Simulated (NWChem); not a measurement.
A series in which one site is exchanged, each optimised at PBE0/def2-SVP with NWChem, gas phase unless a solvent is named. All stand in one matching conformer (torsions within 35°), which need not be the lowest. For some, no frequency run checked for a minimum. def2 effective core potentials on In; no spin-orbit coupling.

A: C(=O)=[N][Ga]([Cl])[Cl] (CCl2GaNO; site = Ga)
B: O=C=[N][Al]([Cl])[Cl] (CAlCl₂NO; site = Al)
C: ClB(N=C=O)Cl (CBCl$_{2}$NO; site = B)
D: O=C=[N][In]([Cl])[Cl] (CCl₂InNO; site = In)

```csv
quantity,A,B,C,D
"dipole (D), PBE0/def2-SVP",0.87,0.60,(withheld),1.04
"orbital gap (eV), PBE0/def2-SVP",7.35,7.73,(withheld),5.99
"vertical ionisation energy, ΔSCF, CAM-B3LYP/def2-SVP (eV)",11.25,11.24,(withheld),11.77
"static polarisability, CAM-B3LYP/def2-SVPD (bohr³)",73.6,69.5,(withheld),81.7
```

**Question.** Some entries are withheld; supply them.

**Answer.** 
- dipole (D), PBE0/def2-SVP, C: 0.16
- orbital gap (eV), PBE0/def2-SVP, C: 7.11
- vertical ionisation energy, ΔSCF, CAM-B3LYP/def2-SVP (eV), C: 11.21
- static polarisability, CAM-B3LYP/def2-SVPD (bohr³), C: 64.2
